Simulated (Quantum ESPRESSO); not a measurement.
Input and output of a self-consistent single point for Rb (Im-3m, 1 atom in the cell) (Quantum ESPRESSO)

Computed with LDA (PZ), GBRV 1.5 ultrasoft (LDA) pseudopotentials (plane waves; Quantum ESPRESSO 7.5).

The input file:

```fortran
&CONTROL
   calculation = 'scf',
   prefix = 'scf',
   outdir = './tmp/',
   pseudo_dir = './',
   verbosity = 'high',
   tprnfor = .true.,
   tstress = .true.,
/
&SYSTEM
   ibrav = 0,
   nat = 1,
   ntyp = 1,
   ecutwfc = 40,
   ecutrho = 200,
   occupations = 'smearing',
   smearing = 'fermi-dirac',
   degauss = 0.0073499,
/
&ELECTRONS
   conv_thr = 1.0e-11,
   mixing_beta = 0.4,
/
ATOMIC_SPECIES
Rb    85.4678  rb_lda_v1.uspp.F.UPF
ATOMIC_POSITIONS {crystal}
Rb    0.000000000    0.000000000    0.000000000
K_POINTS {automatic}
8 8 8  0 0 0
CELL_PARAMETERS {angstrom}
  -2.833475000     2.833475000     2.833475000
   2.833475000    -2.833475000     2.833475000
   2.833475000     2.833475000    -2.833475000
```

Log, with long lists cut:

```
     Message from routine setup:
     using ibrav=0 with symmetry is DISCOURAGED, use correct ibrav instead
     G-vector sticks info
     --------------------
     sticks:   dense  smooth     PW     G-vecs:    dense   smooth      PW
     Sum        1279    1027    345                29197    21001    4093

     bravais-lattice index     =            0
     lattice parameter (alat)  =       9.2743  a.u.
     unit-cell volume          =     614.0656 (a.u.)^3
     number of atoms/cell      =            1
     number of atomic types    =            1
     number of electrons       =         9.00
     number of Kohn-Sham states=            9
     kinetic-energy cutoff     =      40.0000  Ry
     charge density cutoff     =     200.0000  Ry
     scf convergence threshold =      1.0E-11
     mixing beta               =       0.4000
     number of iterations used =            8  plain     mixing
     Exchange-correlation= SLA  PZ   NOGX NOGC
                           (   1   1   0   0   0   0   0)

     crystal axes: (cart. coord. in units of alat)
               a(1) = (  -0.577350   0.577350   0.577350 )
               a(2) = (   0.577350  -0.577350   0.577350 )
               a(3) = (   0.577350   0.577350  -0.577350 )

     reciprocal axes: (cart. coord. in units 2 pi/alat)
               b(1) = (  0.000000  0.866025  0.866025 )
               b(2) = (  0.866025  0.000000  0.866025 )
               b(3) = (  0.866025  0.866025  0.000000 )

     ./rb_lda_v1.uspp.F.UPF
     Pseudo is Ultrasoft + core correction, Zval =  9.0
     Using radial grid of  881 points,  6 beta functions with:
     Q(r) pseudized with  8 coefficients,  rinner =    1.900   1.900   1.900
                                                       1.900   1.900

     atomic species   valence    mass     pseudopotential
     Rb                9.00    85.46780     Rb( 1.00)

     48 Sym. Ops., with inversion, found

   Cartesian axes

     site n.     atom                  positions (alat units)
         1        Rb     tau(   1) = (   0.0000000   0.0000000   0.0000000  )

   Crystallographic axes

     site n.     atom                  positions (cryst. coord.)
         1        Rb     tau(   1) = (  0.0000000  0.0000000  0.0000000  )

     number of k points=    29  Fermi-Dirac smearing, width (Ry)=  0.0073
                       cart. coord. in units 2pi/alat
        k(    1) = (   0.0000000   0.0000000   0.0000000), wk =   0.0039062
        k(    2) = (   0.1082532   0.1082532   0.0000000), wk =   0.0468750
        k(    3) = (   0.2165064   0.2165064   0.0000000), wk =   0.0468750
   [... 26 lines left out ...]

     Dense  grid:    29197 G-vectors     FFT dimensions: (  45,  45,  45)

     Smooth grid:    21001 G-vectors     FFT dimensions: (  40,  40,  40)

     Initial potential from superposition of free atoms

     starting charge       8.4956, renormalised to       9.0000

     negative rho (up, down):  6.879E-02 0.000E+00

     Self-consistent Calculation

     iteration #  1     ecut=    40.00 Ry     beta= 0.40
     Davidson diagonalization with overlap

---- Real-time Memory Report at c_bands before calling an iterative solver
           133 MiB given to the printing process from OS
            34 MiB allocation reported by mallinfo(arena+hblkhd)
------------------
     ethr =  1.00E-02,  avg # of iterations =  3.8

     negative rho (up, down):  6.548E-02 0.000E+00

     total energy              =     -53.26248151 Ry
     estimated scf accuracy    <       0.15270326 Ry

     iteration #  2     ecut=    40.00 Ry     beta= 0.40
     Davidson diagonalization with overlap

---- Real-time Memory Report at c_bands before calling an iterative solver
           152 MiB given to the printing process from OS
            46 MiB allocation reported by mallinfo(arena+hblkhd)
------------------
     ethr =  1.70E-03,  avg # of iterations =  1.0

     negative rho (up, down):  6.402E-02 0.000E+00

     total energy              =     -53.25653402 Ry
     estimated scf accuracy    <       0.02445970 Ry

     iteration #  3     ecut=    40.00 Ry     beta= 0.40
     Davidson diagonalization with overlap

---- Real-time Memory Report at c_bands before calling an iterative solver
           153 MiB given to the printing process from OS
            46 MiB allocation reported by mallinfo(arena+hblkhd)
------------------
     ethr =  2.72E-04,  avg # of iterations =  2.2

     negative rho (up, down):  6.532E-02 0.000E+00

     total energy              =     -53.26239067 Ry
     estimated scf accuracy    <       0.00125450 Ry

   [... 7 blocks of this kind left out ...]

     iteration # 11     ecut=    40.00 Ry     beta= 0.40
     Davidson diagonalization with overlap

---- Real-time Memory Report at c_bands before calling an iterative solver
           158 MiB given to the printing process from OS
            51 MiB allocation reported by mallinfo(arena+hblkhd)
------------------
     ethr =  1.33E-12,  avg # of iterations =  2.0

     negative rho (up, down):  6.482E-02 0.000E+00

     total energy              =     -53.26250430 Ry
     estimated scf accuracy    <          3.2E-10 Ry

     iteration # 12     ecut=    40.00 Ry     beta= 0.40
     Davidson diagonalization with overlap

---- Real-time Memory Report at c_bands before calling an iterative solver
           158 MiB given to the printing process from OS
            51 MiB allocation reported by mallinfo(arena+hblkhd)
------------------
     ethr =  1.33E-12,  avg # of iterations =  2.0

     negative rho (up, down):  6.482E-02 0.000E+00

     End of self-consistent calculation

          k = 0.0000 0.0000 0.0000 (  2659 PWs)   bands (ev):

   -27.0962 -11.1339 -11.1339 -11.1339  -0.2165   5.3557   5.3557   5.3557
     6.3282

     occupation numbers
     1.0000   1.0000   1.0000   1.0000   1.0000   0.0000   0.0000   0.0000
     0.0000

          k = 0.1083 0.1083 0.0000 (  2619 PWs)   bands (ev):

   -27.0955 -11.1486 -11.1387 -11.1339  -0.0316   5.0675   5.1309   5.5252
     6.0767

     occupation numbers
     1.0000   1.0000   1.0000   1.0000   1.0000   0.0000   0.0000   0.0000
     0.0000

   [... 27 blocks of this kind left out ...]

     the Fermi energy is     1.7659 ev

!    total energy              =     -53.26250430 Ry
     estimated scf accuracy    <          3.4E-12 Ry
     smearing contrib. (-TS)   =      -0.00246128 Ry
     internal energy E=F+TS    =     -53.26004301 Ry

     The total energy is F=E-TS. E is the sum of the following terms:
     one-electron contribution =     -26.96500440 Ry
     hartree contribution      =      14.14983571 Ry
     xc contribution           =     -12.91864727 Ry
     ewald contribution        =     -27.52622706 Ry

     convergence has been achieved in  12 iterations

     negative rho (up, down):  6.482E-02 0.000E+00

     Forces acting on atoms (cartesian axes, Ry/au):

     atom    1 type  1   force =     0.00000000    0.00000000    0.00000000

     Total force =     0.000000     Total SCF correction =     0.000000

     negative rho (up, down):  6.482E-02 0.000E+00
          total   stress  (Ry/bohr**3)                   (kbar)     P=       -4.20
  -0.00002858   0.00000000   0.00000000           -4.20        0.00        0.00
   0.00000000  -0.00002858   0.00000000            0.00       -4.20        0.00
   0.00000000   0.00000000  -0.00002858            0.00        0.00       -4.20

   JOB DONE.
```

The run converged in 12 iterations.

The starting cell has typed, rounded lattice constants, without a prior relaxation at this level. Its lattice was rescaled by up to half a per cent.
